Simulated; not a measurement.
# NaTaS3 (built on the sites of a database entry of NaNbO3): phonons and vibrational spectra

Wanted: phonon frequencies of NaTaS3 (built on the sites of a database entry of NaNbO3) and what follows from them.

Calculated with an electronic-structure code; DFT PBEsol, scalar-relativistic, plane waves, PAW.

The structure was built from a prototype and need not be the compound's stable phase.

**1. Starting point**

The structure is cubic, space group Pm-3m (No. 221). Conventional cell: a = 4.203 Å, b = 4.203 Å, c = 4.203 Å, α = 90.00°, β = 90.00°, γ = 90.00°. Nearest to Na lie 12 S at 2.97 Å. Nearest to Ta lie 6 S at 2.10 Å. Nearest to S lie 2 Ta at 2.10 Å and 4 Na at 2.97 Å. Farther neighbours and most contacts between anions are not listed.

Coordinates:

```cif
data_structure
_symmetry_space_group_name_H-M 'Pm-3m'
_symmetry_Int_Tables_number 221
_cell_length_a 4.2028
_cell_length_b 4.2028
_cell_length_c 4.2028
_cell_angle_alpha 90.000
_cell_angle_beta 90.000
_cell_angle_gamma 90.000
_cell_volume 74.24
loop_
_atom_site_label
_atom_site_type_symbol
_atom_site_symmetry_multiplicity
_atom_site_Wyckoff_symbol
_atom_site_fract_x
_atom_site_fract_y
_atom_site_fract_z
_atom_site_occupancy
Na1 Na 1 a 0.00000 0.00000 0.00000 1
Ta1 Ta 1 b 0.50000 0.50000 0.50000 1
S1 S 3 c 0.50000 0.50000 0.00000 1
```

**2. Rough relaxation**

A rough relaxation comes first, because large forces or stress need no tight tolerances yet.

input.yaml reads:

```yaml
crystal:
  lattice:
    - [4.2028, 0.0, 0.0]
    - [0.0, 4.2028, 0.0]
    - [0.0, 0.0, 4.2028]
  atoms:
    - { symbol: Na, position: [0.0, 0.0, 0.0] }
    - { symbol: Ta, position: [0.5, 0.5, 0.5] }
    - { symbol: S, position: [0.5, 0.5, 0.0] }
    - { symbol: S, position: [0.0, 0.5, 0.5] }
    - { symbol: S, position: [0.5, 0.0, 0.5] }
kpoints:
  mp_grid: { grid: [6, 6, 6] }
hamiltonian:
  xc: pbesol
scf:
  occupations: { method: gaussian, width: 0.1 }
output:
  forces: true
  stress: true
  eigenvalues: true
relax:
  adjacent_minimum: "off"
  f_tol: 0.05
  max_steps: 80
  cell: { stress_tol: 0.5 }
```

Run with:

```bash
$ dft run input.yaml --threads 4 --pin off --max-ram 7168MiB --backend cpu --events-out ev --progress --plain --runs-dir out
```

Numbers of over 12 decimals in the logs are rounded to 6 here.

The program printed:

```text
The last accepted step is kept in <dir> (removed where the run ends without a failure and the disk answers)
Engine: dft, aarch64-unknown-linux-gnu
Pseudopotentials: kind: paw
Pseudopotential: Na, paw, valence charge 9, recommended cutoff 420 eV (normal), Na.paw
Pseudopotential: Ta, paw, valence charge 13, recommended cutoff 420 eV (normal), Ta.paw
[...]
F+E_penalty+E_count = -13941.45864717 eV   max|allowed force component| = 3.510e-30 eV/Å   (the final SCF, on the basis selected at the relaxed cell)
  cell:  # Å, volume = 109.0045 Å³
    - [4.776922, 0, 0]
    - [0, 4.776922, 0.0]
    - [0, 0.0, 4.776922]
  atoms:
    - { symbol: Na, position: [0, 0, 0] }
    - { symbol: Ta, position: [0.5, 0.5, 0.5] }
    - { symbol: S, position: [0.5, 0.5, 0] }
    - { symbol: S, position: [0, 0.5, 0.5] }
    - { symbol: S, position: [0.5, 0, 0.5] }
[key lines of the parts left out:]
SCF converged after 6 iterations
Free energy (F): -13941.458647 eV
Fermi energy:    6.584478 eV
P = ⅓ Tr σ = 0.2820 GPa (2.820 kbar)
```

Elapsed: 5.1 s, on 4 threads of Arm Neoverse V1, shared host; peak memory 0.43 GiB.

Step by step:

```
step  energy less that of the first step (eV)  largest force component (eV/Å)  pressure (GPa)  volume (Å³)
   1                                   0.0000                          0.0000           76.53        74.24
   2                                  -3.8899                          0.0000           36.65        85.63
   3                                  -5.6963                          0.0000           12.13        98.14
   4                                  -6.0396                          0.0000            2.91       105.76
   5                                  -6.0663                          0.0000           -0.15       109.00
  6*                                  -6.1019                          0.0000            0.28       109.00
```

Relaxation steps marked * repeat the geometry before them on a plane-wave basis chosen anew for their cell, so energy and pressure can jump there.

Forces are held to the 48 operations that the run works with; a distortion that breaks them can't arise in this run.

```
     cell as run  before  after   change
           a (Å)   4.203  4.777  +13.7 %
           b (Å)   4.203  4.777  +13.7 %
           c (Å)   4.203  4.777  +13.7 %
volume (Å³/atom)   14.85  21.80  +46.8 %
```

Final coordinates:

```xyz
5
Lattice="4.7769 0.0000 0.0000 0.0000 4.7769 0.0000 0.0000 0.0000 4.7769" Properties=species:S:1:pos:R:3 pbc="T T T"
Na    0.0000    0.0000    0.0000
Ta    2.3885    2.3885    2.3885
S     2.3885    2.3885    0.0000
S     0.0000    2.3885    2.3885
S     2.3885    0.0000    2.3885
```

Numbers from this step:

```yaml
pressure: 0.2820 GPa
volume_per_atom: 21.80 Å³
gap_on_the_k_mesh: 0 eV
```

In this step the volume went from 14.85 to 21.80 Å³/atom.

**3. Bringing the structure to rest**

Harmonic phonons are second derivatives at a point where the forces vanish, and they are wanted at zero stress, so atoms and cell are relaxed first.

input.yaml reads:

```yaml
crystal:
  lattice:
    - [4.7769216976, 0.0, 0.0]
    - [0.0, 4.7769216976, 0.0]
    - [0.0, 0.0, 4.7769216976]
  atoms:
    - { symbol: Na, position: [0.0, 0.0, 0.0] }
    - { symbol: Ta, position: [0.5, 0.5, 0.5] }
    - { symbol: S, position: [0.5, 0.5, 0.0] }
    - { symbol: S, position: [0.0, 0.5, 0.5] }
    - { symbol: S, position: [0.5, 0.0, 0.5] }
kpoints:
  mp_grid: { grid: [8, 8, 8] }
hamiltonian:
  xc: pbesol
scf:
  occupations: { method: gaussian, width: 0.1 }
output:
  forces: true
  stress: true
  eigenvalues: true
  write_density: true
  write_potential: true
  elf: true
  volumetric_format: npy
relax:
  adjacent_minimum: "off"
  f_tol: 0.005
  max_steps: 80
  cell: { stress_tol: 0.05 }
```

The program printed:

```text
[...]
Crystal: 5 atoms, lattice volume = 109.004 Å³
Basis set: ecut = 420 eV, 2103 PW (Γ), exchange–correlation on 64×64×64 points (8 copies of the dense FFT grid, shifted against one another)
Bands: 25, of which v1, the nominal top of the filled ones, is band 20 counted from 1 (19 counted from 0)
Symmetry: 48 space group operations
[...]
k-points: 35 of 512
[...]
SCF iter   1: F=—  HF=-13941.436153 eV  |F-HF|=—  |Δ(HF+E_count)|=         —  Δρ=6.39e-3  dr2=7.96e-2  ethr=1.77e-3  ⟨swp⟩=5.5  Hψ=4148  notcnv=0
[...]
SCF iter   7: F=-13941.421422 eV  HF=-13941.421422 eV  |F-HF|=9.16e-9  |Δ(HF+E_count)|=   8.61e-8  Δρ=4.31e-6  dr2=2.50e-8  ethr=2.50e-10  ⟨swp⟩=6.6  Hψ=5582  notcnv=0
SCF 1 converged in 7 iterations: F = -13941.421422 eV  dr2 = 2.50e-8
[...]
relax step   1: F+E_penalty+E_count = -13941.42142229 eV  Δ(F+E_penalty+E_count) = +0.000e0 eV  max|allowed force component| = 7.783e-30 eV/Å  Δτ_max = 0.0000 Å  P = +0.464 GPa  Ω = 109.004 Å³  (7 SCF iters, dr2 threshold 1.00e-7 eV, accepted)
Crystal: 5 atoms, lattice volume = 109.642 Å³
[...]
SCF iter   4: F=-13941.422154 eV  HF=-13941.422154 eV  |F-HF|=4.21e-9  |Δ(HF+E_count)|=   8.82e-7  Δρ=1.16e-5  dr2=1.32e-7  ethr=1.25e-9  ⟨swp⟩=8.2  Hψ=6354  notcnv=0
SCF 2 converged in 4 iterations: F = -13941.422154 eV  dr2 = 1.32e-7
relax step   2: F+E_penalty+E_count = -13941.42215379 eV  Δ(F+E_penalty+E_count) = -7.315e-4 eV  max|allowed force component| = 2.361e-29 eV/Å  Δτ_max = 0.0000 Å  P = -0.066 GPa  Ω = 109.642 Å³  energy of the carried Pulay correction = -5.541e-5 eV  (4 SCF iters, dr2 threshold 5.00e-7 eV, accepted)
Crystal: 5 atoms, lattice volume = 109.562 Å³
[...]
SCF iter   4: F=-13941.422177 eV  HF=-13941.422177 eV  |F-HF|=1.93e-9  |Δ(HF+E_count)|=   1.18e-8  Δρ=1.31e-6  dr2=3.05e-9  ethr=2.73e-11  ⟨swp⟩=9.0  Hψ=5749  notcnv=0
SCF 3 converged in 4 iterations: F = -13941.422177 eV  dr2 = 3.05e-9
relax step   3: F+E_penalty+E_count = -13941.42217723 eV  Δ(F+E_penalty+E_count) = -2.344e-5 eV  max|allowed force component| = 7.836e-30 eV/Å  Δτ_max = 0.0000 Å  P = -0.000 GPa  Ω = 109.562 Å³  energy of the carried Pulay correction = -4.850e-5 eV  (4 SCF iters, dr2 threshold 1.09e-8 eV, accepted)
[...]
SCF iter   5: F=-13941.422225 eV  HF=-13941.422225 eV  |F-HF|=1.09e-11  |Δ(HF+E_count)|=  4.18e-11  Δρ=2.70e-8  dr2=5.20e-13  ethr=1.00e-12  ⟨swp⟩=5.0  Hψ=4080  notcnv=0
SCF 4 converged in 5 iterations: F = -13941.422225 eV  dr2 = 5.20e-13
relax step   4: F+E_penalty+E_count = -13941.42222525 eV  Δ(F+E_penalty+E_count) = -4.803e-5 eV  max|allowed force component| = 3.524e-30 eV/Å  Δτ_max = 0.0000 Å  P = +0.000 GPa  Ω = 109.562 Å³  stress off target by 1.23e-5 GPa  SCF on the basis re-selected at this cell (its energy is not comparable with the rows above)  (5 SCF iters)
[...]
SCF converged after 5 iterations
Free energy (F): -13941.422225 eV
[...]
Internal energy: -13941.416971 eV  (E = F + TS)
E sigma→0 (E₀):  -13941.419598 eV
Entropy (-TS):   -0.005254 eV (-1.051 meV/atom)
Fermi energy:    6.595732 eV
[...]
--- Stress (GPa, compression-positive) ---
        0.000012       0.000000       0.000000
        0.000000       0.000012       0.000000
        0.000000       0.000000       0.000012
  P = ⅓ Tr σ = 0.0000 GPa (0.000 kbar)
--- Band table (eV; the first three rows and the last of 35) ---
  k-point 0: bands = [... 16 lower, 5.2778, 5.8881, 5.8881, 5.8881, 5.8959, 5.8959, 5.8959, 8.5657, ... 1 higher]
  k-point 1: bands = [... 16 lower, 5.1969, 5.3096, 5.6963, 5.6963, 5.8969, 6.7264, 6.7264, 8.5749, ... 1 higher]
  k-point 2: bands = [... 16 lower, 4.4750, 5.0146, 5.6934, 5.6934, 5.9185, 7.7224, 7.7224, 8.5938, ... 1 higher]
  k-point 34: bands = [... 16 lower, 1.7641, 6.6898, 6.6898, 6.6898, 9.1926, 9.4244, 9.4244, 9.4244, ... 1 higher]
--- Relaxed structure (3 steps of the walk, 3 accepted, 1 SCFs on fresh bases) ---
[...]
cell:  # Å, volume = 109.5618 Å³
    - [4.785049, 0, 0.0]
    - [0, 4.785049, 0.0]
    - [0.0, 0.0, 4.785049]
  atoms:
    - { symbol: Na, position: [0, 0, 0] }
    - { symbol: Ta, position: [0.5, 0.5, 0.5] }
    - { symbol: S, position: [0.5, 0.5, 0] }
    - { symbol: S, position: [0, 0.5, 0.5] }
    - { symbol: S, position: [0.5, 0, 0.5] }
```

Run time: 7.1 s. Hardware: 4 threads; peak memory 0.46 GiB.

The steps of the relaxation:

```csv
step,energy less that of the first step (eV),largest force component (eV/Å),pressure (GPa),volume (Å³)
1,0.0000,0.0000,0.46,109.00
2,-0.0007,0.0000,-0.07,109.64
3,-0.0008,0.0000,0.00,109.56
4*,-0.0008,0.0000,0.00,109.56
```

Relaxation steps marked * repeat the geometry before them on a plane-wave basis chosen anew for their cell, so energy and pressure can jump there.

Forces are held to the 48 operations that the run works with; a distortion that breaks them can't arise in this run.

```csv
"conventional cell, symmetrised",before,after,change
a (Å),4.777,4.785,+0.2 %
b (Å),4.777,4.785,+0.2 %
c (Å),4.777,4.785,+0.2 %
volume (Å³/atom),21.80,21.91,+0.5 %
```

The relaxed structure:

```xyz
5
Lattice="4.7850 0.0000 0.0000 0.0000 4.7850 0.0000 0.0000 0.0000 4.7850" Properties=species:S:1:pos:R:3 pbc="T T T"
Na    0.0000    0.0000    0.0000
Ta    2.3925    2.3925    2.3925
S     2.3925    2.3925    0.0000
S     0.0000    2.3925    2.3925
S     2.3925    0.0000    2.3925
```

This step gave:

| Property | Result |
| --- | --- |
| pressure | 1.23e-5 GPa |
| volume per atom | 21.91 Å³ |

Electrostatic potential energy in the ac plane at fractional y = 0.500, with atoms of Ta and S within 0.2 Å of it. With pseudopotentials it is smooth inside the atoms' cores, unlike the true potential.

Values in eV, 14 rows by 14 columns, each cell a mean:
```
 11  11  11   9   1 -21 -30 -27 -30 -12   6  10  11  11
 11  11  11  10   6  -7 -22 -26 -17  -1   8  11  11  11
 10  10  11  10   8   3  -3  -5   0   5   9  10  11  10
  5   7   9   9   6   1  -4  -5  -2   3   7   9   8   6
-16  -7   3   5   0 -12 -24 -28 -20  -7   3   5  -1 -12
-30 -26  -8   2  -8 -28 -50 -55 -42 -20  -2   0 -17 -30
-21 -30 -17  -1 -13 -39 -60 -60 -55 -28  -5  -5 -26 -27
-27 -30 -13   0 -11 -35 -57 -60 -50 -24  -4  -3 -22 -30
-25 -16  -1   4  -3 -19 -35 -39 -28 -12   1   3  -7 -21
 -1   3   7   7   4  -3 -11 -13  -8   0   6   8   6   1
  9  10  10  10   7   4   0  -1   2   5   9  10  10   9
 11  11  11  10   7  -1 -13 -17  -8   3   9  11  11  11
 11  11  11  10   3 -16 -30 -30 -26  -7   7  10  11  11
 11  11  11   9  -1 -25 -27 -21 -30 -16   5  10  11  11
```
Columns run along a (4.8 Å; values clipped at the 3rd and 97th percentile), rows up along c (4.8 Å). Atoms in or near the plane, at fractional coordinates: Ta at (0.50, 0.50), S at (0.50, 0.00), S at (0.00, 0.50).

ELF in the ac plane at fractional y = 0.500, with atoms of Ta and S within 0.2 Å of it. It is the smooth field of the valence electrons, not physical close to the nuclei.

Values, 14 rows by 14 columns, each cell a mean:
```
0.02 0.04 0.18 0.58 0.82 0.79 0.42 0.22 0.61 0.84 0.76 0.40 0.09 0.03
0.12 0.08 0.10 0.37 0.72 0.83 0.78 0.74 0.81 0.81 0.60 0.22 0.08 0.09
0.46 0.32 0.17 0.20 0.47 0.67 0.73 0.74 0.72 0.61 0.34 0.16 0.22 0.40
0.79 0.71 0.50 0.25 0.21 0.25 0.30 0.31 0.28 0.24 0.20 0.34 0.60 0.76
0.83 0.84 0.76 0.45 0.17 0.30 0.53 0.58 0.45 0.21 0.24 0.61 0.81 0.84
0.47 0.72 0.82 0.54 0.27 0.59 0.65 0.57 0.68 0.45 0.28 0.72 0.81 0.61
0.04 0.46 0.81 0.56 0.35 0.67 0.37 0.12 0.57 0.58 0.31 0.74 0.74 0.22
0.23 0.60 0.82 0.55 0.31 0.65 0.55 0.37 0.65 0.53 0.30 0.73 0.78 0.42
0.75 0.82 0.80 0.50 0.20 0.43 0.65 0.67 0.59 0.30 0.25 0.67 0.83 0.79
0.83 0.79 0.64 0.34 0.17 0.20 0.31 0.35 0.27 0.17 0.21 0.47 0.72 0.82
0.64 0.51 0.28 0.19 0.34 0.50 0.55 0.56 0.54 0.45 0.25 0.20 0.37 0.58
0.22 0.14 0.11 0.28 0.64 0.80 0.82 0.81 0.82 0.76 0.50 0.17 0.10 0.18
0.04 0.04 0.14 0.51 0.79 0.82 0.60 0.46 0.72 0.84 0.71 0.32 0.08 0.04
0.01 0.04 0.22 0.64 0.83 0.75 0.23 0.04 0.47 0.83 0.79 0.46 0.12 0.02
```
Columns run along a (4.8 Å), rows up along c (4.8 Å). Atoms in or near the plane, at fractional coordinates: Ta at (0.50, 0.50), S at (0.50, 0.00), S at (0.00, 0.50).

Valence density in the ac plane at fractional y = 0.500, with atoms of Ta and S within 0.2 Å of it. It is the smooth field of the valence electrons, not physical close to the nuclei.

Ten even steps from '_' (0.0 e/Å³) to '@' (4.3 e/Å³), each cell a mean:
```
________..::::..::..________
__________..::::::..________
__________........__________
____________......__________
::....____..====--..____....
::::......==%%@@##--....::::
__::::..::##@@%%@@==....::..
..::::....**@@@@%%==....::::
::::..____::**##==..__....::
....________..::..________..
____________......__________
__________..::::....________
________..::::::::..________
________..::..__::::________
```
Columns run along a (4.8 Å), rows up along c (4.8 Å). Atoms in or near the plane, at fractional coordinates: Ta at (0.50, 0.50), S at (0.50, 0.00), S at (0.00, 0.50).

In this step the volume went from 21.80 to 21.91 Å³/atom.

**4. Relaxing to small forces for the phonons**

Phonons need a cell at rest on their own settings, so the relaxation is repeated with tight tolerances on forces and stress, using the mesh and the filling of the phonon run that follows.

input.yaml, the sections that differ from step 3:

```yaml
crystal:
  lattice:
    - [4.7850491374, 0.0, 0.0]
    - [0.0, 4.7850491374, 0.0]
    - [0.0, 0.0, 4.7850491374]
  atoms:
    - { symbol: Na, position: [0.0, 0.0, 0.0] }
    - { symbol: Ta, position: [0.5, 0.5, 0.5] }
    - { symbol: S, position: [0.5, 0.5, 0.0] }
    - { symbol: S, position: [0.0, 0.5, 0.5] }
    - { symbol: S, position: [0.5, 0.0, 0.5] }
scf:
  occupations: { method: methfessel_paxton, width: 0.15 }
relax:
  adjacent_minimum: "off"
  f_tol: 0.001
  max_steps: 60
  cell: { stress_tol: 0.01 }
# kpoints, hamiltonian, output: as in step 3
```

The program printed:

```text
[...]
Crystal: 5 atoms, lattice volume = 109.562 Å³
Basis set: ecut = 420 eV, 2103 PW (Γ), exchange–correlation on 64×64×64 points (8 copies of the dense FFT grid, shifted against one another)
Bands: 25, of which v1, the nominal top of the filled ones, is band 20 counted from 1 (19 counted from 0)
Symmetry: 48 space group operations
[...]
k-points: 35 of 512
[...]
--- Relaxed structure (1 steps of the walk, 1 accepted, 1 SCFs on fresh bases) ---
[...]
cell:  # Å, volume = 109.5618 Å³
    - [4.7850491374, 0.0, 0.0]
    - [0.0, 4.7850491374, 0.0]
    - [0.0, 0.0, 4.7850491374]
  atoms:
    - { symbol: Na, position: [0.0, 0.0, 0.0] }
    - { symbol: Ta, position: [0.5, 0.5, 0.5] }
    - { symbol: S, position: [0.5, 0.5, 0.0] }
    - { symbol: S, position: [0.0, 0.5, 0.5] }
    - { symbol: S, position: [0.5, 0.0, 0.5] }
[key lines of the parts left out:]
SCF converged after 6 iterations
Free energy (F): -13941.417548 eV
Fermi energy:    6.596185 eV
P = ⅓ Tr σ = 0.0079 GPa (0.079 kbar)
```

Elapsed: 3.8 s, on 4 threads; peak memory 0.45 GiB; 14 s of CPU time.

Little changed from the start: no atom moved by 0.005 Å and no cell edge by 0.1 %.

This step gave:

```
pressure : 0.007851 GPa
```

Valence density in the ac plane at fractional y = 0.500, with atoms of Ta and S within 0.2 Å of it. It is the smooth field of the valence electrons, not physical close to the nuclei.

Values in e/Å³, 14 rows by 14 columns, each cell a mean:
```
0.0 0.0 0.1 0.2 0.5 1.0 0.9 0.7 1.0 0.8 0.3 0.1 0.0 0.0
0.0 0.0 0.1 0.1 0.4 0.8 1.1 1.1 1.0 0.6 0.2 0.1 0.1 0.0
0.1 0.1 0.1 0.1 0.2 0.5 0.7 0.8 0.6 0.4 0.2 0.1 0.1 0.1
0.4 0.3 0.2 0.2 0.2 0.3 0.5 0.6 0.5 0.3 0.2 0.2 0.2 0.3
0.9 0.7 0.5 0.3 0.3 0.8 1.8 2.1 1.4 0.5 0.3 0.4 0.6 0.8
0.9 1.1 0.8 0.5 0.7 2.1 3.8 4.1 3.3 1.4 0.5 0.6 1.0 1.0
0.2 1.0 1.0 0.6 1.0 3.1 4.2 3.7 4.1 2.1 0.6 0.8 1.1 0.7
0.7 1.1 1.0 0.6 0.8 2.7 4.3 4.2 3.8 1.8 0.5 0.7 1.1 0.9
1.0 0.9 0.6 0.4 0.4 1.3 2.7 3.1 2.1 0.8 0.3 0.5 0.8 1.0
0.6 0.5 0.3 0.2 0.2 0.4 0.8 1.0 0.7 0.3 0.2 0.2 0.4 0.5
0.2 0.2 0.1 0.1 0.2 0.4 0.6 0.6 0.5 0.3 0.2 0.1 0.1 0.2
0.1 0.1 0.1 0.1 0.3 0.6 1.0 1.0 0.8 0.5 0.2 0.1 0.1 0.1
0.0 0.0 0.1 0.2 0.5 0.9 1.1 1.0 1.1 0.7 0.3 0.1 0.0 0.0
0.0 0.0 0.1 0.2 0.6 1.0 0.7 0.2 0.9 0.9 0.4 0.1 0.0 0.0
```
Columns run along a (4.8 Å), rows up along c (4.8 Å). Atoms in or near the plane, at fractional coordinates: Ta at (0.50, 0.50), S at (0.50, 0.00), S at (0.00, 0.50).

ELF in the ac plane at fractional y = 0.500, with atoms of Ta and S within 0.2 Å of it. It is the smooth field of the valence electrons, not physical close to the nuclei.

Ten even steps from '0' (0.01) to '9' (0.84), each cell a mean:
```
00169942799400
10148998997200
53125788873124
98522233322379
99951366522799
58963676853897
05964741663882
27963764763894
89952577632799
99731234312589
75323566652246
21137999995111
00159975898300
00279820599510
```
Columns run along a (4.8 Å), rows up along c (4.8 Å). Atoms in or near the plane, at fractional coordinates: Ta at (0.50, 0.50), S at (0.50, 0.00), S at (0.00, 0.50).

Electrostatic potential energy in the ac plane at fractional y = 0.500, with atoms of Ta and S within 0.2 Å of it. With pseudopotentials it is smooth inside the atoms' cores, unlike the true potential.

Ten even steps from '_' (-60 eV) to '@' (11 eV), each cell a mean:
```
@@@@@@@@%%++======**@@@@@@@@
@@@@@@@@@@##++==**%%@@@@@@@@
@@@@@@@@@@%%%%##%%@@@@@@@@@@
@@@@@@@@@@%%####%%%%@@@@@@@@
**##%%@@%%**++==++##%%@@%%**
====##%%##==..__::++%%%%**==
++==**%%**::______==####====
====**%%**--____..++##%%++==
==**%%%%##++--::==**%%%%##++
%%%%@@@@%%##****##%%@@@@@@%%
@@@@@@@@@@%%%%%%%%@@@@@@@@@@
@@@@@@@@@@%%****##%%@@@@@@@@
@@@@@@@@%%**======##@@@@@@@@
@@@@@@@@%%====++==**@@@@@@@@
```
Columns run along a (4.8 Å; values clipped at the 3rd and 97th percentile), rows up along c (4.8 Å). Atoms in or near the plane, at fractional coordinates: Ta at (0.50, 0.50), S at (0.50, 0.00), S at (0.00, 0.50).

The forces vanish by symmetry and the pressure is 0.008 GPa, within the tolerances set. The cell now holds 21.91 Å³/atom.

[end of part 1 of 2]

[Logs are printed without paths, hosts, clocks, repeated set-up lines and the standing remarks that a program may print on its own settings, such as how far it seeks lower states.]

[Hosts, paths, dates, database ids (printed as entryN), source tags and the programs' standing remarks are cut or masked in the printed files.]
